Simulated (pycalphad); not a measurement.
An equivalent pycalphad script:

```python
from pycalphad import Database, equilibrium, calculate, variables as v
import numpy as np
db = Database('COST507.tdb')
comps = ['AL', 'ZN', 'SN', 'VA']
phases = ['BCT_A5', 'FCC_A1', 'HCP_ZN', 'LIQUID']
eq = equilibrium(db, comps, phases, {v.X('ZN'): 0.0118, v.X('SN'): 0.067, v.T: np.arange(1100, 349, -20), v.P: 101325, v.N: 1}, output=['HM', 'SM'])
```

CALPHAD calculation (pycalphad, COST 507 light-alloy database (1999)), 1 atm. The data set is of 1999 and partly superseded. Amounts are mole fractions of atoms.

Results at three of the temperatures:

```
T = 980.00 K, P = 101325 Pa, N = 1 mol of atoms
G = -44889 J/mol, H = 31455 J/mol, S = 77.90 J/(mol K)  (SER reference)
chemical potentials (J/mol): Al -41749, Zn -87741, Sn -80504
phase             fraction      x(Al)      x(Zn)      x(Sn)
LIQUID              1.0000     0.9212     0.0118     0.0670
```

```
T = 800.00 K, P = 101325 Pa, N = 1 mol of atoms
G = -32283 J/mol, H = 15324 J/mol, S = 59.51 J/(mol K)  (SER reference)
chemical potentials (J/mol): Al -30244, Zn -60529, Sn -55344
phase             fraction      x(Al)      x(Zn)      x(Sn)
FCC_A1              0.8937     0.9893     0.0092     0.0015
LIQUID              0.1063     0.3483     0.0334     0.6183
```

```
T = 640.00 K, P = 101325 Pa, N = 1 mol of atoms
G = -23362 J/mol, H = 9945 J/mol, S = 52.04 J/(mol K)  (SER reference)
chemical potentials (J/mol): Al -21944, Zn -42940, Sn -39410
phase             fraction      x(Al)      x(Zn)      x(Sn)
FCC_A1              0.9245     0.9895     0.0102   0.000344
LIQUID              0.0755     0.0851     0.0317     0.8833
```

Changes of the phase set, refined by bisection:

| T (°C) | phases above | phases below |
|---|---|---|
| 622.3 | liquid | fcc + liquid |
| 221.8 | fcc + liquid | bct (Sn) + fcc + liquid |
| 220.6 | bct (Sn) + fcc + liquid | bct (Sn) + fcc |

FCC_A1 is fcc.
